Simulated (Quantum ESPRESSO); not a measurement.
KAs4BrO6, space group P6/mmm (No. 191):

```xyz
12
Lattice="5.3472 0.0000 0.0000 -2.6736 4.6308 0.0000 0.0000 0.0000 9.2311" Properties=species:S:1:pos:R:3 pbc="T T T"
K      0.0000     0.0000     4.6156
As     2.6736     1.5436     7.3129
As     0.0000     3.0872     1.9182
As     0.0000     3.0872     7.3129
As     2.6736     1.5436     1.9182
Br     0.0000     0.0000     0.0000
O      2.6736     0.0000     2.9159
O      2.6736     0.0000     6.3152
O      1.3368     2.3154     2.9159
O      1.3368     2.3154     6.3152
O     -1.3368     2.3154     2.9159
O     -1.3368     2.3154     6.3152
```
The geometry is a computed Materials Project entry, not a measured one. It is KAs4BrO6 in P6/mmm; whether this form has been observed was not checked. Stability against distortions was not tested. Forces on the atoms reach 0.23 eV/Å at this level.

| site | Wyckoff letter | site symmetry |
|---|---|---|
| K | b | 6/mmm |
| As | h | 3m |
| Br | a | 6/mmm |
| O | i | 2mm |

Cores are frozen. Against all-electron runs on small test molecules, this scheme's |Vzz| missed by +10 % on K, −8 % on As, −5 % on Br, −2 to +6 % on O.

Task: Where does symmetry force the field gradient to vanish or to be axial, and what does PBE PAW (JTH datasets; density from pw.x of a modified build of Quantum ESPRESSO, gradients reconstructed from it by a script) give?

Result: 
```json
[
 {"site": "K", "by symmetry": "axial, η = 0 (an axis of order 3 or more)", "Vzz (a.u.)": "0.100", "η_Q": "0.00"},
 {"site": "As", "by symmetry": "axial, η = 0 (an axis of order 3 or more)", "Vzz (a.u.)": "-2.131", "η_Q": "0.00"},
 {"site": "Br", "by symmetry": "axial, η = 0 (an axis of order 3 or more)", "Vzz (a.u.)": "-0.028", "η_Q": "0.00"},
 {"site": "O", "by symmetry": "η is free", "Vzz (a.u.)": "1.047", "η_Q": "0.90"}
]
```
